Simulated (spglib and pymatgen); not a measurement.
**Sc$_{3}$NiC$_{4}$ in Immm**

Space group Immm (No. 71); a = 3.457 Å, b = 4.355 Å, c = 11.869 Å, α = β = γ = 90.00°

```json
[
 {"atom": "Sc", "site": "4j", "symmetry": "mm2", "x": "0.5000", "y": "0.0000", "z": "0.1873"},
 {"atom": "Sc", "site": "2c", "symmetry": "mmm", "x": "0.0000", "y": "0.0000", "z": "0.5000"},
 {"atom": "Ni", "site": "2a", "symmetry": "mmm", "x": "0.0000", "y": "0.0000", "z": "0.0000"},
 {"atom": "C", "site": "8l", "symmetry": "m..", "x": "0.0000", "y": "0.3327", "z": "0.1241"}
]
```

Q: Generate every atomic position in the conventional cell.

A: 16 atoms, in fractional coordinates:

```tsv
atom	x	y	z
Sc	0.0000	0.5000	0.3127
Sc	0.0000	0.5000	0.6873
Sc	0.5000	0.0000	0.1873
Sc	0.5000	0.0000	0.8127
Sc	0.0000	0.0000	0.5000
Sc	0.5000	0.5000	0.0000
Ni	0.0000	0.0000	0.0000
Ni	0.5000	0.5000	0.5000
C	0.0000	0.3327	0.1241
C	0.0000	0.3327	0.8759
C	0.0000	0.6673	0.1241
C	0.0000	0.6673	0.8759
C	0.5000	0.1673	0.3759
C	0.5000	0.1673	0.6241
C	0.5000	0.8327	0.3759
C	0.5000	0.8327	0.6241
```

Structure: Materials Project mp-1025464, relaxed with DFT. (spglib and pymatgen; tolerance 0.01 Å.)
